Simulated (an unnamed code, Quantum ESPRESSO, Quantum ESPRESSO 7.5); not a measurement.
## Tuning the work function of Nb(100)

Wanted: work-function changes of Nb(100) along a row of adsorbates.

Main program and level: Quantum ESPRESSO 7.5; plane-wave DFT, LDA, GBRV ultrasoft pseudopotentials (geometry by the unnamed code with PAW datasets; geometry under PBE).

**Measured values to reproduce.**

For Nb (clean (100) face), “Anisotropic work function of elemental crystals” (2019, arxiv:1902.07811) quotes earlier work: work function (clean (100) face) 3.97 eV.

This is a report of a sequence of runs, with most program output left out.

### 1. Set-up

The cell holds 5 atoms: 5 Nb. Its edges and angles: a = 3.300 Å, b = 3.300 Å, c = 22.600 Å, α = 90.0°, β = 90.0°, γ = 90.0°. It derives from Nb. Vacuum lies along c.

This is the clean slab. Each overlayer is one atom a surface cell, set on the hollow site and held there by symmetry.

### 2. Relaxation with the unnamed code, clean face

A relaxation in the unnamed code fixes the structure of this slab for the runs on it.

input.yaml

```yaml
crystal:
  lattice:
    - [3.3, 0.0, 0.0]
    - [0.0, 3.3, 0.0]
    - [0.0, 0.0, 22.6]
  atoms:
    - { symbol: Nb, position: [0.0, 0.0, 0.3539823009] }
    - { symbol: Nb, position: [0.5, 0.5, 0.4269911504] }
    - { symbol: Nb, position: [0.0, 0.0, 0.5] }
    - { symbol: Nb, position: [0.5, 0.5, 0.5730088496] }
    - { symbol: Nb, position: [0.0, 0.0, 0.6460176991] }
kpoints:
  mp_grid: { grid: [8, 8, 1] }
hamiltonian:
  xc: pbe
scf:
  occupations: { method: fermi_dirac, width: 0.1 }
  convergence: { dr2_threshold: 1.0e-08 }
efield:
  axis: 3
  dipole_correction: true
  ramp_position: 0.97
  ramp_width: 0.04
relax:
  f_tol: 0.01
  constraints: [{ sites: [0, 1, 2] }]
output:
  write_potential: true
  write_density: true
  volumetric_format: npy
```

Command:

```bash
$ dft run input.yaml --threads 4 --pin off --max-ram 8192MiB --backend cpu --events-out ev --progress --plain --runs-dir out
```

Run time: 14 s. Hardware: 4 threads of Arm Neoverse V2, shared host; peak memory 0.56 GiB.

Relaxation path:

| step | energy less that of the first step (eV) | largest force component (eV/Å) |
| --- | --- | --- |
| 1 | 0.0000 | 1.2108 |
| 2 | -0.0629 | 1.2553 |
| 3 | -0.1320 | 0.2004 |
| 4 | -0.1337 | 0.0938 |
| 5 | -0.1349 | 0.0059 |

Forces are held to the 8 operations that the run works with; a distortion that breaks them can't arise in this run.

The atoms that moved most (Å):

| atom | dx | dy | dz | length |
| --- | --- | --- | --- | --- |
| Nb5 | 0.000 | 0.000 | -0.166 | 0.166 |
| Nb4 | 0.000 | 0.000 | 0.045 | 0.045 |

The relaxed structure:

```xyz
5
Lattice="3.3000 0.0000 0.0000 0.0000 3.3000 0.0000 0.0000 0.0000 22.6000" Properties=species:S:1:pos:R:3
Nb    0.0000    0.0000    8.0000
Nb    1.6500    1.6500    9.6500
Nb    0.0000    0.0000   11.3000
Nb    1.6500    1.6500   12.9947
Nb    0.0000    0.0000   14.4343
```

The relaxation lowers the energy by 27 meV an atom. Held were the atoms numbered 1, 2 and 3; the forces quoted are those on the free ones.

Read from the output:

```
free energy                     : -22758.2006 eV
energy at zero smearing         : -22758.1006 eV
smearing term TS                : 0.2000 eV
Fermi energy                    : 4.399 eV
symmetry operations             : 8
work function of the upper face : 3.585 eV
work function of the lower face : 3.730 eV
dipole along the normal         : 0.008713 e·Å
```

### 3. SCF with pw.x, clean face

Open boundaries by another road: assume_isolated = 'esm' with bc1, the slab centred on z = 0.

Level of this step: plane-wave DFT, LDA, GBRV ultrasoft pseudopotentials (Quantum ESPRESSO 7.5).

clean.esm.in

```
&control
  prefix = 'clean.esm'
  outdir = './out'
  pseudo_dir = './pseudo'
  calculation = 'scf'
  tprnfor = .true.
/
&system
  ibrav = 0
  nat = 5
  ntyp = 1
  ecutwfc = 40
  ecutrho = 200
  occupations = 'smearing'
  smearing = 'mv'
  degauss = 0.02
  assume_isolated = 'esm'
  esm_bc = 'bc1'
/
&electrons
  conv_thr = 1e-07
  mixing_beta = 0.4
  electron_maxstep = 120
  mixing_mode = 'local-TF'
/
ATOMIC_SPECIES
  Nb  92.9064  nb_lda_v1.uspp.F.UPF
CELL_PARAMETERS angstrom
  3.30000000000000 0.00000000000000 0.00000000000000
  0.00000000000000 3.30000000000000 0.00000000000000
  0.00000000000000 0.00000000000000 22.60000000000000
ATOMIC_POSITIONS crystal
  Nb  0.000000000000 0.000000000000 -0.142352850222
  Nb  0.500000000000 0.500000000000 -0.069344000722
  Nb  0.000000000000 0.000000000000 0.003664848878
  Nb  0.500000000000 0.500000000000 0.078653560424
  Nb  -0.000000000000 0.000000000000 0.142352850222
K_POINTS automatic
  8 8 1 0 0 0
```

Command:

```bash
$ OMP_NUM_THREADS=1 mpirun -n 4 pw.x -nk 4 -in clean.esm.in > clean.esm.out
```

Read from the output:

```
free energy                                                    : -8029.6096 eV
Fermi energy                                                   : -3.924 eV
vacuum line at the lower end of the cell, over the Fermi level : 3.988 eV
vacuum line at the upper end of the cell, over the Fermi level : 3.860 eV
```

The potential energy, planar mean oscillates, so the rows of the table below give means over windows of 1.59 Å about each position, cut where the curve ends. Its maxima inside the range that stand out by 2 % of the span (Å: eV): -2.4: -6.23, -0.8: -6.48, 0.9: -5.69, 2.5: -10.2. Its minima: -3.2: -21.2, -1.6: -21.0, 0.1: -21.1, 1.8: -21.2, 3.2: -21.5.

Electrostatic potential energy of an electron; zero at the Fermi level. The potential energy, planar mean by z; means over each step:

| z (Å) | potential energy, planar mean (eV) |
| --- | --- |
| -10.51 | 3.99 |
| -8.92 | 3.99 |
| -7.33 | 3.98 |
| -5.74 | 3.71 |
| -4.15 | -4.19 |
| -2.56 | -13.4 |
| -0.97 | -13.5 |
| 0.62 | -13.0 |
| 2.21 | -15.9 |
| 3.80 | -9.14 |
| 5.39 | 3.33 |
| 6.98 | 3.84 |
| 8.57 | 3.86 |
| 10.16 | 3.86 |

The vacuum levels are read from the outermost 0.7 Å of the cell on either side.

The run needed 50 iterations to bring the estimated error under 1e-07 Ry; the largest force on any atom, held or free, is 1.95 eV/Å.

Inside the slab this potential holds the local part of the pseudopotentials, which can be repulsive at the nuclei; only its value in the vacuum has a meaning of its own.

### 4. Projected density of states, clean face

Projections on atomic orbitals tell which layers and orbitals hold the states near the zero of energy.

clean.pdos.in

```
&projwfc
  prefix = 'clean.esm'
  outdir = './out'
  filpdos = 'clean.pdos'
  Emin = -11.924
  Emax = 0.076
  DeltaE = 0.1
  ngauss = 0
  degauss = 0.01
/
```

Command:

```bash
$ OMP_NUM_THREADS=1 mpirun -n 4 projwfc.x -in clean.pdos.in > clean.pdos.out
```

Numbers from this step:

- spilling of the projection: 6.00e-4

Projected DOS an atom over height of the atomic layer and energy from the Fermi level. Columns are the atomic layers from the bottom up.

Ten even steps from '0' (0.00 states/eV) to '9' (2.38 states/eV), each cell a mean:
```
72327
93339
93237
75546
75547
75666
67676
45454
56555
45454
24653
11221
00000
00000
00000
00000
00000
00000
00000
00000
00000
00000
```
Columns: height of the atomic layer (Å) from -3.22 to 3.22 (not evenly spaced); rows upwards: energy from the Fermi level (eV) from -8.00 to 1.10.

The atomic orbitals miss 0.1 % of the occupied states; for empty states the projections can miss much more.

### 5. Relaxation with the unnamed code, Si overlayer

Level of this step: plane-wave DFT, PBE, unnamed-code PAW (unnamed code).

System of this step: Nb(100), 5 layers, one monolayer of Si on hollow sites. The cell holds 6 atoms: 5 Nb and 1 Si. Its edges and angles: a = 3.300 Å, b = 3.300 Å, c = 25.600 Å, α = 90.0°, β = 90.0°, γ = 90.0°. It derives from Nb. Vacuum lies along c.

input.yaml, the sections that differ from step 2:

```yaml
crystal:
  lattice:
    - [3.3, 0.0, 0.0]
    - [0.0, 3.3, 0.0]
    - [0.0, 0.0, 25.6]
  atoms:
    - { symbol: Nb, position: [0.0, 0.0, 0.32421875] }
    - { symbol: Nb, position: [0.5, 0.5, 0.388671875] }
    - { symbol: Nb, position: [0.0, 0.0, 0.453125] }
    - { symbol: Nb, position: [0.5, 0.5, 0.517578125] }
    - { symbol: Nb, position: [0.0, 0.0, 0.58203125] }
    - { symbol: Si, position: [0.5, 0.5, 0.6388735633] }
# kpoints, hamiltonian, scf, efield, relax, output: as in step 2
```

Command:

```bash
$ dft run input.yaml --threads 4 --pin off --max-ram 8192MiB --backend cpu --events-out ev --progress --plain --runs-dir out
```

Elapsed: 20 s, on 4 threads; peak memory 0.64 GiB.

Relaxation path:

| step | energy less that of the first step (eV) | largest force component (eV/Å) |
| --- | --- | --- |
| 1 | 0.0000 | 1.5531 |
| 2 | -0.2656 | 0.7190 |
| 3 | -0.3136 | 0.2274 |
| 4 | -0.3190 | 0.0441 |
| 5 | -0.3192 | 0.0053 |

Forces are held to the 8 operations that the run works with; a distortion that breaks them can't arise in this run.

The atoms that moved most (Å):

| atom | dx | dy | dz | length |
| --- | --- | --- | --- | --- |
| Si6 | 0.000 | 0.000 | -0.324 | 0.324 |
| Nb5 | 0.000 | 0.000 | 0.056 | 0.056 |
| Nb4 | 0.000 | 0.000 | 0.014 | 0.014 |

The relaxation lowers the energy by 53 meV an atom. Held were the atoms numbered 1, 2 and 3; the forces quoted are those on the free ones.

Read from the output:

```
free energy                     : -23395.4242 eV
energy at zero smearing         : -23395.3081 eV
smearing term TS                : 0.2322 eV
Fermi energy                    : 3.820 eV
work function of the upper face : 4.492 eV
work function of the lower face : 3.726 eV
dipole along the normal         : -0.04606 e·Å
```

### 6. SCF with pw.x, Si overlayer

Level of this step: plane-wave DFT, LDA, GBRV ultrasoft pseudopotentials (Quantum ESPRESSO 7.5).

Si.esm.in

```
&control
  prefix = 'Si.esm'
  outdir = './out'
  pseudo_dir = './pseudo'
  calculation = 'scf'
  tprnfor = .true.
/
&system
  ibrav = 0
  nat = 6
  ntyp = 2
  ecutwfc = 40
  ecutrho = 200
  occupations = 'smearing'
  smearing = 'mv'
  degauss = 0.02
  assume_isolated = 'esm'
  esm_bc = 'bc1'
/
&electrons
  conv_thr = 1e-07
  mixing_beta = 0.4
  electron_maxstep = 120
  mixing_mode = 'local-TF'
/
ATOMIC_SPECIES
  Nb  92.9064  nb_lda_v1.uspp.F.UPF
  Si  28.0850  si_lda_v1.uspp.F.UPF
CELL_PARAMETERS angstrom
  3.30000000000000 0.00000000000000 0.00000000000000
  0.00000000000000 3.30000000000000 0.00000000000000
  0.00000000000000 0.00000000000000 25.60000000000000
ATOMIC_POSITIONS crystal
  Nb  0.000000000000 0.000000000000 -0.151002074060
  Nb  0.500000000000 0.500000000000 -0.086548949060
  Nb  0.000000000000 0.000000000000 -0.022095824060
  Nb  0.500000000000 0.500000000000 0.042900172872
  Nb  0.000000000000 0.000000000000 0.108979588429
  Si  0.500000000000 0.500000000000 0.151002074060
K_POINTS automatic
  8 8 1 0 0 0
```

Command:

```bash
$ OMP_NUM_THREADS=1 mpirun -n 4 pw.x -nk 4 -in Si.esm.in > Si.esm.out
```

This step gave:

- free energy: -8162.2585 eV
- Fermi energy: -4.318 eV
- vacuum line at the lower end of the cell, over the Fermi level: 3.981 eV
- vacuum line at the upper end of the cell, over the Fermi level: 4.655 eV

The potential energy, planar mean oscillates, so the rows of the table below give means over windows of 1.7 Å about each position, cut where the curve ends. Its maxima inside the range that stand out by 2 % of the span (Å: eV): -3.1: -6.38, -1.4: -6.36, 0.2: -6.18, 1.9: -5.54. Its minima: -3.9: -21.4, -2.2: -20.9, -0.6: -21.1, 1.1: -20.8, 2.8: -22.1.

Electrostatic potential energy of an electron; zero at the Fermi level. Potential energy, planar mean against z; means over each step:

| z (Å) | potential energy, planar mean (eV) |
| --- | --- |
| -11.89 | 3.98 |
| -10.19 | 3.98 |
| -8.49 | 3.98 |
| -6.79 | 3.85 |
| -5.09 | -0.807 |
| -3.39 | -13.8 |
| -1.69 | -13.7 |
| 0.01 | -13.6 |
| 1.71 | -13.2 |
| 3.41 | -14.8 |
| 5.11 | 1.94 |
| 6.81 | 4.63 |
| 8.51 | 4.65 |
| 10.21 | 4.65 |
| 11.91 | 4.65 |

The covered face stands at 4.65 eV against 3.86 eV when clean.

Inside the slab this potential holds the local part of the pseudopotentials, which can be repulsive at the nuclei; only its value in the vacuum has a meaning of its own.

### 7. Projected density of states, Si overlayer

Si.pdos.in

```
&projwfc
  prefix = 'Si.esm'
  outdir = './out'
  filpdos = 'Si.pdos'
  Emin = -12.318
  Emax = -0.318
  DeltaE = 0.1
  ngauss = 0
  degauss = 0.01
/
```

Command:

```bash
$ OMP_NUM_THREADS=1 mpirun -n 4 projwfc.x -in Si.pdos.in > Si.pdos.out
```

Read from the output:

```
spilling of the projection : 0.0013
```

Projected DOS an atom over height of the atomic layer and energy from the Fermi level. Columns are the atomic layers from the bottom up.

Values in states/eV, 22 rows by 6 columns, each cell a mean:
```
1.70 0.60 0.79 0.63 1.14 0.45
2.06 0.51 0.58 0.42 0.41 0.32
3.32 1.10 0.84 1.02 0.93 0.72
1.33 0.88 1.10 1.27 1.20 0.58
1.72 1.21 1.62 1.41 1.38 0.47
1.68 1.49 1.67 1.61 1.22 0.45
1.58 1.52 1.47 1.90 1.37 0.38
1.46 1.75 1.28 1.05 0.98 0.52
0.99 1.16 0.78 0.70 0.72 0.34
1.28 1.61 1.33 1.21 1.58 0.91
0.69 1.21 1.32 1.09 1.32 0.79
0.38 0.61 0.69 0.66 0.78 0.56
0.12 0.19 0.21 0.25 0.38 0.29
0.06 0.10 0.11 0.13 0.18 0.16
0.08 0.12 0.11 0.08 0.05 0.03
0.04 0.06 0.06 0.04 0.01 0.00
0.00 0.00 0.00 0.00 0.00 0.00
0.00 0.00 0.00 0.00 0.00 0.00
0.00 0.00 0.00 0.00 0.01 0.01
0.00 0.00 0.00 0.12 0.70 0.76
0.00 0.00 0.00 0.11 0.57 0.59
0.00 0.00 0.00 0.04 0.18 0.18
```
Columns: height of the atomic layer (Å) from -3.87 to 3.87 (not evenly spaced); rows upwards: energy from the Fermi level (eV) from -8 to 1.2.

The atomic orbitals miss 0.1 % of the occupied states; for empty states the projections can miss much more.

### 8. Relaxation with the unnamed code, Sn overlayer

Level of this step: plane-wave DFT, PBE, unnamed-code PAW (unnamed code).

System of this step: Nb(100), 5 layers, one monolayer of Sn on hollow sites. The cell holds 6 atoms: 5 Nb and 1 Sn. Its edges and angles: a = 3.300 Å, b = 3.300 Å, c = 25.600 Å, α = 90.0°, β = 90.0°, γ = 90.0°. It derives from Nb. Vacuum lies along c.

input.yaml, as its differences from the input of step 5:

```diff
@@ -11,3 +11,3 @@
     - { symbol: Nb, position: [0.0, 0.0, 0.58203125] }
-    - { symbol: Si, position: [0.5, 0.5, 0.6388735633] }
+    - { symbol: Sn, position: [0.5, 0.5, 0.6575331109] }
 kpoints:
```

Command:

```bash
$ dft run input.yaml --threads 4 --pin off --max-ram 8192MiB --backend cpu --events-out ev --progress --plain --runs-dir out
```

Run time: 26 s. Hardware: 4 threads; peak memory 0.69 GiB; 1.7 min of CPU time.

Step by step:

| step | energy less that of the first step (eV) | largest force component (eV/Å) |
| --- | --- | --- |
| 1 | 0.0000 | 0.8125 |
| 2 | 0.0056 | 1.2819 |
| 3 | -0.0630 | 0.2309 |
| 4 | -0.0755 | 0.1858 |
| 5 | -0.0774 | 0.0615 |
| 6 | -0.0777 | 0.0011 |

Relaxation step 2 was tried and not accepted.

The atoms that moved most (Å):

| atom | dx | dy | dz | length |
| --- | --- | --- | --- | --- |
| Sn6 | 0.000 | 0.000 | -0.214 | 0.214 |
| Nb5 | 0.000 | 0.000 | -0.095 | 0.095 |
| Nb4 | 0.000 | 0.000 | 0.028 | 0.028 |

Final coordinates:

```xyz
6
Lattice="3.3000 0.0000 0.0000 0.0000 3.3000 0.0000 0.0000 0.0000 25.6000" Properties=species:S:1:pos:R:3
Nb    0.0000    0.0000    8.3000
Nb    1.6500    1.6500    9.9500
Nb    0.0000    0.0000   11.6000
Nb    1.6500    1.6500   13.2781
Nb    0.0000    0.0000   14.8048
Sn    1.6500    1.6500   16.6184
```

The relaxation lowers the energy by 13 meV an atom. Held were the atoms numbered 1, 2 and 3; the forces quoted are those on the free ones.

This step gave:

```
free energy                     : -28783.6271 eV
energy at zero smearing         : -28783.5092 eV
smearing term TS                : 0.2358 eV
Fermi energy                    : 4.659 eV
work function of the upper face : 4.104 eV
work function of the lower face : 3.712 eV
dipole along the normal         : -0.02361 e·Å
```

### 9. Ground state, Sn overlayer

Level of this step: plane-wave DFT, LDA, GBRV ultrasoft pseudopotentials (Quantum ESPRESSO 7.5).

Sn.esm.in

```
&control
  prefix = 'Sn.esm'
  outdir = './out'
  pseudo_dir = './pseudo'
  calculation = 'scf'
  tprnfor = .true.
/
&system
  ibrav = 0
  nat = 6
  ntyp = 2
  ecutwfc = 40
  ecutrho = 200
  occupations = 'smearing'
  smearing = 'mv'
  degauss = 0.02
  assume_isolated = 'esm'
  esm_bc = 'bc1'
/
&electrons
  conv_thr = 1e-07
  mixing_beta = 0.4
  electron_maxstep = 120
  mixing_mode = 'local-TF'
/
ATOMIC_SPECIES
  Nb  92.9064  nb_lda_v1.uspp.F.UPF
  Sn  118.7100  sn_lda_v1.4.uspp.F.UPF
CELL_PARAMETERS angstrom
  3.30000000000000 0.00000000000000 0.00000000000000
  0.00000000000000 3.30000000000000 0.00000000000000
  0.00000000000000 0.00000000000000 25.60000000000000
ATOMIC_POSITIONS crystal
  Nb  0.000000000000 0.000000000000 -0.162469556229
  Nb  0.500000000000 0.500000000000 -0.098016431229
  Nb  0.000000000000 0.000000000000 -0.033563306229
  Nb  0.500000000000 0.500000000000 0.031985702054
  Nb  -0.000000000000 0.000000000000 0.091623723034
  Sn  0.500000000000 0.500000000000 0.162469556229
K_POINTS automatic
  8 8 1 0 0 0
```

Command:

```bash
$ OMP_NUM_THREADS=1 mpirun -n 4 pw.x -nk 4 -in Sn.esm.in > Sn.esm.out
```

The run ended without convergence. The estimated SCF accuracy went from 2.91e+03 Ry in the first cycle kept to 0.585 Ry at best and 2.5 Ry in the last.

More iterations help only where the error still falls; otherwise the mixing, the start or the set-up has to change.

### 10. Geometry from the unnamed code, Pb overlayer

Level of this step: plane-wave DFT, PBE, unnamed-code PAW (unnamed code).

System of this step: Nb(100), 5 layers, one monolayer of Pb on hollow sites. The cell holds 6 atoms: 5 Nb and 1 Pb. Cell: a = 3.300 Å, b = 3.300 Å, c = 25.600 Å, α = 90.0°, β = 90.0°, γ = 90.0°. It derives from Nb. Vacuum lies along c.

input.yaml, as its differences from the input of step 8:

```diff
@@ -11,3 +11,3 @@
     - { symbol: Nb, position: [0.0, 0.0, 0.58203125] }
-    - { symbol: Sn, position: [0.5, 0.5, 0.6575331109] }
+    - { symbol: Pb, position: [0.5, 0.5, 0.6617512954] }
 kpoints:
```

Command:

```bash
$ dft run input.yaml --threads 4 --pin off --max-ram 8192MiB --backend cpu --events-out ev --progress --plain --runs-dir out
```

The job ended after 21 s (4 threads; peak memory 0.69 GiB).

Relaxation path:

| step | energy less that of the first step (eV) | largest force component (eV/Å) |
| --- | --- | --- |
| 1 | 0.0000 | 0.9077 |
| 2 | -0.0083 | 0.8804 |
| 3 | -0.0600 | 0.0405 |
| 4 | -0.0602 | 0.0217 |
| 5 | -0.0602 | 0.0015 |

The atoms that moved most (Å):

| atom | dx | dy | dz | length |
| --- | --- | --- | --- | --- |
| Nb5 | 0.000 | 0.000 | -0.116 | 0.116 |
| Nb4 | 0.000 | 0.000 | 0.023 | 0.023 |
| Pb6 | 0.000 | 0.000 | -0.021 | 0.021 |

The relaxed structure:

```xyz
6
Lattice="3.3000 0.0000 0.0000 0.0000 3.3000 0.0000 0.0000 0.0000 25.6000" Properties=species:S:1:pos:R:3
Nb    0.0000    0.0000    8.3000
Nb    1.6500    1.6500    9.9500
Nb    0.0000    0.0000   11.6000
Nb    1.6500    1.6500   13.2728
Nb    0.0000    0.0000   14.7843
Pb    1.6500    1.6500   16.9203
```

The relaxation lowers the energy by 10 meV an atom. Held were the atoms numbered 1, 2 and 3; the forces quoted are those on the free ones.

This step gave:

| Property | Result |
| --- | --- |
| free energy | -34665.5322 eV |
| energy at zero smearing | -34665.4035 eV |
| smearing term TS | 0.2573 eV |
| Fermi energy | 4.824 eV |
| work function of the upper face | 4.148 eV |
| dipole along the normal | -0.02624 e·Å |

(Continued in part 2 of 2.)

[Logs are printed without paths, hosts, clocks, repeated set-up lines and the standing remarks that a program may print on its own settings, such as how far it seeks lower states.]

[Hosts, paths, dates, database ids (printed as entryN), source tags and the programs' standing remarks are cut or masked in the printed files.]

[Maps of the electrostatic potential energy from the unnamed code leave out the sawtooth potential of an applied field or a dipole correction, so their vacuum need not be flat; planar profiles and work functions include it.]
